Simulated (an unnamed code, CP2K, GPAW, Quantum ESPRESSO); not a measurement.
LuAl₂ (P1, 6 atoms in the cell) computed with different codes at matched settings

Self-consistent single point.

```xyz
6
Lattice="0.0000 3.8562 3.8562 3.8562 0.0000 3.8562 3.8562 3.8562 0.0000" Properties=species:S:1:pos:R:3 pbc="T T T"
Lu     3.8425     3.8911     3.8669
Lu     5.8116     5.7553     5.7786
Al     0.9914     0.9002     0.9929
Al     0.9800     2.9216     2.8882
Al     2.9335     2.9199     0.9453
Al     2.7937     0.9647     2.8809
```

All programs got the same cell, k-point mesh and kind of occupations (in the unnamed code's words: kpoints.mp_grid.grid = 4 4 4; scf.occupations.method = fermi_dirac; scf.occupations.width = 0.05 eV); potentials, basis and cutoffs are each program's usual ones.

| code | model | pressure (GPa) | largest force (eV/Å) | cutoff |
|---|---|---|---|---|
| GPAW | LDA (Perdew-Wang 92), GPAW PAW datasets LDA (gpaw-data 1.0.1) | -3.28 | 0.745 | 850 eV |
| unnamed code | LDA (PW92), PAW files made with PBE | -3.49 | 0.742 | default |
| CP2K | LDA (Pade form), GPW, DZVP-MOLOPT-SR-GTH basis, GTH-PADE potentials (GTH_POTENTIALS) | -4.45 | 0.711 | grid 500 Ry |
| Quantum ESPRESSO | LDA (PZ), PSlibrary ultrasoft (LDA) pseudopotentials | -3.33 | 0.736 | 50 Ry |

Size of the force on each atom (eV/Å): Sizes of forces hide their directions.

| code | Lu1 | Lu2 | Al3 | Al4 | Al5 | Al6 |
|---|---|---|---|---|---|---|
| GPAW | 0.310 | 0.279 | 0.559 | 0.200 | 0.489 | 0.745 |
| unnamed code | 0.304 | 0.276 | 0.556 | 0.198 | 0.487 | 0.742 |
| CP2K | 0.298 | 0.277 | 0.530 | 0.186 | 0.466 | 0.711 |
| Quantum ESPRESSO | 0.294 | 0.267 | 0.550 | 0.194 | 0.485 | 0.736 |

The spread over the programs that give each value: pressure within 1.17 GPa; largest force within 0.034 eV/Å.

The starting cell comes from a database of computed structures (which also holds hypothetical and non-ambient phases and stackings), without a prior relaxation at this level. Its atoms were displaced at random from the sites of space group no. 227. On the unnamed code's run: Spin-orbit coupling is off. In the base run, with a pressure of about -3 GPa the cell is away from its equilibrium volume at this level.

Task: Why do the programs differ, and what cannot be compared?

Result: Differences of this kind can come from the potentials, where these differ, and from what each basis and cutoff leave unconverged. The valence holds different numbers of electrons (GPAW 62, the unnamed code 62, CP2K 62, Quantum ESPRESSO 34). The zero of total energies and Fermi levels follows the potentials and each program's conventions, so they are not compared here. CP2K uses small atom-centred bases, whose incompleteness enters pressures, forces and empty levels differently from a plane-wave cutoff. The unnamed code's pressure is given at a fixed set of plane waves, as the other plane-wave codes print theirs; with its correction for the finite basis it is -3.46 GPa. The same LDA comes in different parametrisations, which differ slightly. In the pressure, CP2K (by 1.12) lies more than 1 GPa from the median of the plane-wave programs.

Left out of this page: ABINIT (failed or unconverged); FLEUR (stopped by limits of time or memory).

Keys are those of the unnamed code.
